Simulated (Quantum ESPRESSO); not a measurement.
## A short convergence ladder for CsI (P4mm, 2 atoms in the cell)

```
CELL_PARAMETERS angstrom
      4.55629     0.00000     0.00000
      0.00000     4.55629     0.00000
      0.00000     0.00000     4.55629
ATOMIC_POSITIONS crystal
  Cs 0.00000 0.00000 0.01097
  I  0.50000 0.50000 0.50000
```

Base method: PBEsol, PseudoDojo standard norm-conserving (PBESOL) pseudopotentials (plane waves; Quantum ESPRESSO).

Base settings: ecutwfc = 70 Ry; occupations = smearing; smearing = fermi-dirac; degauss = 0.000734986 Ry; potentials = {Cs: Cs.upf, I: I.upf}; K_POINTS = automatic 5 5 5 0 0 0; conv_thr = 1e-09 Ry.

**The width of Fermi-Dirac smearing**

The mesh stays at the base's, so the ladder's end is converged at best in this setting alone.

Only quantities that move along the ladder and can be compared are tabulated.

| degauss | free energy less the last step's (meV/atom) | pressure (GPa) |
|---|---|---|
| 0.073499 Ry | -286.19 | 0.35 |
| 0.036749 Ry | -9.65 | -0.35 |
| 0.0147 Ry | 0.00 | -0.39 |
| 0.0073499 Ry | 0.00 | -0.39 |
| 0.00147 Ry | 0.00 | -0.39 |

Widest degauss that holds the free energy within 1 meV/atom of the last step, with all finer ones: 0.0147 Ry; the step before is off by 9.7 meV/atom.

Widest degauss that holds the pressure within 0.2 GPa of the last step, with all finer ones: 0.036749 Ry; the step before is off by 0.75 GPa.

On the base run: the starting cell has typed, rounded lattice constants, without a prior relaxation at this level. Its lattice was rescaled by up to half a per cent. One atom was moved a little off its site on purpose.
